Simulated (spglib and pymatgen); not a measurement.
Film: Y(CuGe)2, I4/mmm (No. 139), a = b = 4.0307 Å, c = 10.2744 Å, α = β = γ = 90.00°.

Substrate: Ge, Fd-3m, origin choice 1 (No. 227), a = b = c = 5.6749 Å, α = β = γ = 90.00°; face (111).

**Question.** How well do low-index faces of Y(CuGe)2 match Ge (111)? Give a small common cell within about 3 % in length and 1 % in angle.

**Answer.** This is not unique; one that fits is lattice matching after Zur and McGill, cells up to 250 Å², about 3 % in length and 1 % in angle, strain as put on the film; geometry alone, chemistry at the interface ignored.

| film face | film meshes | substrate meshes | area (Å²) | side 1 (Å) | side 2 (Å) | angle (°) | strain 1 (%) | strain 2 (%) |
|---|---|---|---|---|---|---|---|---|
| (001) | 7 | 8 | 111.6 | 4.01 | 27.80 | 90.0 | -0.4 | -1.5 |
| (100) | 2 | 6 | 83.7 | 4.01 | 20.85 | 90.0 | -0.4 | +1.5 |
| (110) | none | – | – | – | – | – | – | – |
| (101) | 7 | 11 | 153.4 | 4.01 | 38.28 | 87.0 | -0.4 | -1.0 |

Ge: Structure: Materials Project mp-32, relaxed with DFT.

The structure is the DFT-relaxed one (GGA, GGA+U or r2SCAN) of Materials Project entry mp-4520. By spglib and pymatgen, symprec 0.01 Å.
